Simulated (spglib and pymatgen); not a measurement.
# Mg2Rh: a form to analyse

A powder of Mg2Rh is tetragonal.

Simulated powder pattern, Cu Kα, λ = 1.54184 Å (kinematic, ideal powder, no thermal factors, no anomalous dispersion; the 18 strongest lines at most, above 1 %, up to 2θ = 90°):

```tsv
2θ (°)	I/Imax (%)
17.55	74
29.52	51
35.52	5.0
39.00	100
40.21	49
44.18	27
53.77	22
54.46	7.4
54.72	5.5
58.17	16
61.26	9.7
66.57	9.2
69.82	14
72.27	30
83.20	12
83.76	8.2
86.86	4.9
88.90	7.3
```

Task: Assign Miller indices and find the cell.

Result: Centring I, a = b = 3.1719 Å, c = 10.1086 Å, α = β = γ = 90.00°. Lines: 17.55° (002), 29.52° (101), 35.52° (004), 39.00° (103), 40.21° (110), 44.18° (112), 53.77° (105), 54.46° (006), 54.72° (114), 58.17° (200), 61.26° (202), 66.57° (211), 69.82° (116), 72.27° (213), 83.20° (215), 83.76° (206), 86.86° (220), 88.90° (118). The structure behind the pattern has space group I4/mmm (No. 139); the lines alone need not fix it.

Structure: Materials Project mp-12693, relaxed with DFT. (spglib and pymatgen; tolerance 0.01 Å.)
